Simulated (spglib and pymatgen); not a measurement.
Film: ErTeAs, Pnma (No. 62), a = 7.4752 Å, b = 4.0355 Å, c = 9.8489 Å, α = β = γ = 90.00°.

Substrate: MgO, Fm-3m (No. 225), a = b = c = 4.1940 Å, α = β = γ = 90.00°; face (110).

**Question.** Find a small coincidence cell for low-index faces of ErTeAs on MgO (110), and its misfit.

**Answer.** Several could match; the one computed here: lattice matching after Zur and McGill, cells up to 250 Å², about 3 % in length and 1 % in angle, strain as put on the film; geometry alone, chemistry at the interface ignored.

| film face | film meshes | substrate meshes | area (Å²) | side 1 (Å) | side 2 (Å) | angle (°) | strain 1 (%) | strain 2 (%) |
|---|---|---|---|---|---|---|---|---|
| (100) | 6 | 19 | 236.3 | 12.58 | 18.99 | 81.5 | -1.2 | +0.4 |
| (010) | none | – | – | – | – | – | – | – |
| (001) | 5 | 12 | 149.3 | 7.26 | 20.55 | 90.0 | -2.8 | +1.8 |
| (110) | none | – | – | – | – | – | – | – |

MgO: The structure is the DFT-relaxed one (GGA, GGA+U or r2SCAN) of Materials Project entry mp-1265.

The structure is the DFT-relaxed one (GGA, GGA+U or r2SCAN) of Materials Project entry mp-1212634. By spglib and pymatgen, symprec 0.01 Å.
